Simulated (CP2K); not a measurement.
Nitrosoacetonitrile has these distinct C atoms: C2 (bonded to C and N) and C3 (bonded to C, N and 2 H).

```xyz
7

N     2.3885   -0.4258   -0.2633
C     1.2972   -0.0682   -0.0637
C    -0.0738    0.3356    0.1760
N    -1.0537   -0.4452   -0.7849
O    -1.9565   -0.9583   -0.1764
H    -0.3856    0.1708    1.2162
H    -0.2160    1.3911   -0.1038
```

Their partial C K spectra (CP2K XAS_TDP, all-electron GAPW, PBEh(45%), aug-cc-pVDZ, TDA, GW2X-corrected core level, no relativity) are given in random order, each times the number of alike atoms.

Gaussian full width 0.5 eV, oscillator strength per eV, alike atoms added, rows of zeros left out:

| E (eV) | curve 1 | curve 2 |
| --- | --- | --- |
| 288.25 | 0.001 | 0.000 |
| 288.50 | 0.016 | 0.000 |
| 288.75 | 0.071 | 0.000 |
| 289.00 | 0.122 | 0.000 |
| 289.25 | 0.118 | 0.000 |
| 289.50 | 0.051 | 0.000 |
| 289.75 | 0.020 | 0.000 |
| 290.00 | 0.012 | 0.004 |
| 290.25 | 0.003 | 0.030 |
| 290.50 | 0.000 | 0.053 |
| 290.75 | 0.000 | 0.024 |
| 291.00 | 0.000 | 0.003 |
| 291.25 | 0.000 | 0.002 |
| 291.50 | 0.000 | 0.013 |
| 291.75 | 0.000 | 0.022 |
| 292.00 | 0.001 | 0.012 |
| 292.25 | 0.001 | 0.005 |
| 292.50 | 0.001 | 0.002 |
| 292.75 | 0.000 | 0.004 |
| 293.00 | 0.000 | 0.023 |
| 293.25 | 0.004 | 0.058 |
| 293.50 | 0.013 | 0.079 |
| 293.75 | 0.015 | 0.046 |
| 294.00 | 0.011 | 0.020 |
| 294.25 | 0.013 | 0.027 |
| 294.50 | 0.014 | 0.054 |
| 294.75 | 0.014 | 0.061 |
| 295.00 | 0.009 | 0.038 |
| 295.25 | 0.006 | 0.021 |
| 295.50 | 0.006 | 0.018 |
| 295.75 | 0.007 | 0.032 |
| 296.00 | 0.010 | 0.029 |
| 296.25 | 0.009 | 0.010 |
| 296.50 | 0.004 | 0.001 |
| 296.75 | 0.001 | 0.000 |
| 297.00 | 0.004 | 0.000 |
| 297.25 | 0.005 | 0.001 |
| 297.50 | 0.004 | 0.006 |
| 297.75 | 0.006 | 0.008 |
| 298.00 | 0.007 | 0.009 |
| 298.25 | 0.005 | 0.011 |
| 298.50 | 0.006 | 0.008 |
| 298.75 | 0.008 | 0.012 |
| 299.00 | 0.011 | 0.015 |
| 299.25 | 0.011 | 0.007 |
| 299.50 | 0.004 | 0.002 |
| 299.75 | 0.001 | 0.004 |
| 300.00 | 0.003 | 0.009 |
| 300.25 | 0.004 | 0.007 |
| 300.50 | 0.005 | 0.005 |
| 300.75 | 0.011 | 0.012 |
| 301.00 | 0.008 | 0.014 |

Question: Which curve belongs to which atom?

Curve 1: C2 (bonded to C and N), leading line at 288.88 eV (f = 0.040 an atom), ionisation energy 294.50 eV, term value 5.62 eV. Curve 2: C3 (bonded to C, N and 2 H), leading line at 290.48 eV (f = 0.029 an atom), ionisation energy 294.73 eV, term value 4.25 eV. The leading line of an atom is its first one with 35 % of the strongest within 2.5 eV of its lowest line over the strength cut. A line lies at the core ionisation energy, which rises as an atom loses charge to its neighbours or to a π system, less the term value, which is large for a low π* or σ* orbital with weight on that atom.

The run (CP2K, core-level spectrum, PBEh(45%), all-electron, C2H2N2O, 7 atoms, basis aug-cc-pVDZ) took 19 s on 2 threads of Arm Neoverse V1, shared host.

[Banner, clock and machine lines of the logs are left out without a mark of their own.]

[Logs are printed without paths, hosts, clocks, repeated set-up lines and the standing remarks that a program may print on its own settings, such as how far it seeks lower states.]

[Hosts, paths, dates, database ids (printed as entryN), source tags and the programs' standing remarks are cut or masked in the printed files.]
